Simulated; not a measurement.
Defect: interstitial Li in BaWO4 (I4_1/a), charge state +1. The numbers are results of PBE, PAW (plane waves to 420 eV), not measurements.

Settings: 96 host sites, the relaxed PBE lattice, the Γ point alone, smearing 0.01 eV, spin-restricted, no image-charge correction. Energies are static. Spin-orbit coupling is left out. The charge state is imposed; whether it is stable for some Fermi level was not computed. Sites that were not tried may lie lower.

Image 2 of the converged band (Li moves alone to another site), 0.69 eV above the start, with the true forces in eV/Å:

```xyz
97
Lattice="11.378 0.000 0.000 0.000 11.378 0.000 0.000 0.000 12.866" Properties=species:S:1:pos:R:3:forces:R:3 pbc="T T T"
Ba     2.917     0.008     3.298    0.0087   -0.0071    0.0014
Ba     2.835     5.676     3.248    0.0050    0.0079   -0.0189
Ba     8.419     0.002     3.259    0.0149   -0.0012   -0.0023
Ba     8.523     5.693     3.218   -0.0020    0.0003   -0.0034
Ba     2.861     2.892     0.046    0.0146   -0.0351   -0.0252
Ba     2.861     8.485     0.024   -0.0118    0.0522   -0.0236
Ba     8.493     2.862     0.021    0.0008   -0.0031    0.0061
Ba     8.511     8.530     0.025    0.0000    0.0015    0.0040
W     -0.045     2.846     3.227   -0.0039   -0.0030   -0.0056
W      0.023     8.576     3.171    0.0094   -0.0027    0.0088
W      5.677     2.856     3.240    0.0045    0.0063    0.0057
W      5.672     8.500     3.205    0.0034    0.0004    0.0037
W     -0.038     0.016     0.402    0.0699    0.0068   -0.0041
W     -0.007     5.704     0.007    0.0100   -0.0063    0.0028
W      5.637    -0.018    -0.030    0.0186    0.0083    0.0068
W      5.682     5.685    -0.003   -0.0032    0.0119   -0.0013
O      3.578     4.085     5.500   -0.0049    0.0108   -0.0112
O      3.599     9.809     5.414   -0.0109    0.0000    0.0196
O      9.231     4.198     5.454    0.0041   -0.0007   -0.0021
O      9.184     9.861     5.420    0.0052    0.0018    0.0078
O      4.319     3.521     2.266   -0.0052   -0.0047   -0.0094
O      4.353     9.192     2.202   -0.0019    0.0050    0.0012
O     10.028     3.572     2.229   -0.0078   -0.0048    0.0006
O     10.130     9.337     2.129   -0.0005   -0.0046    0.0059
O      2.113     1.524     5.441   -0.0024   -0.0075    0.0199
O      2.152     7.198     5.447    0.0028    0.0042    0.0045
O      7.861     1.547     5.449   -0.0049   -0.0057    0.0008
O      7.832     7.195     5.432    0.0006    0.0106   -0.0012
O      1.226     2.090     2.198   -0.0145   -0.0150   -0.0193
O      1.342     7.813     2.216   -0.0082    0.0074    0.0053
O      6.971     2.170     2.206    0.0065   -0.0044   -0.0002
O      7.004     7.828     2.202    0.0040    0.0023    0.0004
O      5.039     1.514     4.250    0.0010    0.0023    0.0059
O      4.991     7.170     4.199    0.0027    0.0028    0.0001
O     10.618     1.559     4.253    0.0094    0.0007   -0.0041
O     10.644     7.282     4.155    0.0038   -0.0015   -0.0042
O      1.314     5.004     1.003   -0.0045   -0.0061   -0.0008
O      1.278    10.630     1.343    0.0006   -0.0161    0.0340
O      6.993     4.996     1.009   -0.0018   -0.0009    0.0007
O      6.944    10.674     0.992    0.0142   -0.0039    0.0014
O      0.700     4.160     4.202    0.0079   -0.0149   -0.0115
O      0.721     9.835     4.239   -0.0014   -0.0037    0.0023
O      6.385     4.178     4.224   -0.0003   -0.0011   -0.0011
O      6.357     9.820     4.212    0.0047    0.0079    0.0056
O      4.296     0.672     0.949    0.0188   -0.0020    0.0102
O      4.342     6.359     0.987   -0.0006    0.0084    0.0001
O      9.906     0.741     1.199    0.0485    0.0074   -0.0210
O     10.052     6.407     1.001   -0.0004   -0.0025    0.0040
Ba    -0.033     2.978     9.612    0.0025    0.0415    0.0005
Ba     0.001     8.393     9.573    0.0028   -0.0652   -0.0148
Ba     5.714     2.847     9.641    0.0096    0.0020    0.0047
Ba     5.718     8.514     9.643    0.0001    0.0040   -0.0011
Ba    -0.051    -0.014     6.387    0.0233    0.0075    0.0258
Ba     0.009     5.696     6.380    0.0007   -0.0032   -0.0148
Ba     5.798    -0.013     6.405   -0.0179    0.0020    0.0106
Ba     5.688     5.680     6.435   -0.0003    0.0020   -0.0029
W      2.957     0.028     9.354    0.0184    0.0401    0.1321
W      2.854     5.667     9.654   -0.0007    0.0042    0.0002
W      8.608     0.015     9.695    0.0136   -0.0052    0.0069
W      8.529     5.700     9.661   -0.0014    0.0053   -0.0012
W      2.818     2.798     6.488   -0.0045    0.0217   -0.0191
W      2.878     8.518     6.429   -0.0013    0.0027    0.0060
W      8.548     2.869     6.450   -0.0029   -0.0089   -0.0069
W      8.540     8.515     6.419   -0.0053    0.0053   -0.0122
O      0.727     1.251    12.189    0.0641   -0.0501   -0.0671
O      0.688     7.025    11.867    0.0007   -0.0047   -0.0011
O      6.336     1.304    11.840    0.0290    0.0038    0.0093
O      6.379     7.010    11.870    0.0048    0.0009   -0.0024
O      1.541     0.740     8.492   -0.0307    0.0081    0.1660
O      1.524     6.348     8.652    0.0054   -0.0137   -0.0071
O      7.303     0.691     8.668    0.0184   -0.0031   -0.0039
O      7.213     6.378     8.651   -0.0034    0.0019    0.0033
O      5.009     4.354    11.861   -0.0008    0.0046   -0.0018
O      4.954    10.036    11.829    0.0223    0.0002   -0.0046
O     10.676     4.386    11.868    0.0047    0.0018    0.0030
O     10.894    10.184    12.008    0.0384    0.0233   -0.0063
O      4.171     4.964     8.659    0.0095   -0.0016   -0.0039
O      4.315    10.636     8.467   -0.0339   -0.0043    0.0361
O      9.872     5.038     8.663    0.0033    0.0160   -0.0127
O      9.973    10.691     8.749    0.0392   -0.0086    0.0282
O      2.155     4.351    10.660    0.0028    0.0031    0.0008
O      2.179    10.135    10.385    0.0006    0.0395    0.1361
O      7.851     4.368    10.653    0.0047   -0.0045   -0.0001
O      7.913    10.079    10.700    0.0089    0.0045    0.0045
O      4.076     2.028     7.534    0.0089    0.0152   -0.0164
O      4.178     7.796     7.437   -0.0003    0.0036    0.0083
O      9.864     2.182     7.461    0.0084   -0.0055    0.0002
O      9.896     7.843     7.393    0.0075   -0.0073    0.0037
O      3.507     1.283    10.492    0.1444    0.0499   -0.0052
O      3.536     6.995    10.653   -0.0030    0.0050   -0.0086
O      9.305     1.337    10.697    0.0184   -0.0047   -0.0009
O      9.206     7.034    10.658   -0.0021    0.0021   -0.0043
O      1.494     3.557     7.438    0.0178   -0.0087   -0.0119
O      1.583     9.253     7.440   -0.0126   -0.0129    0.0098
O      7.215     3.545     7.448    0.0047    0.0013   -0.0021
O      7.250     9.201     7.457    0.0048    0.0050    0.0030
Li     0.831    -0.109    10.919   -0.6248   -0.1246   -0.3651
```
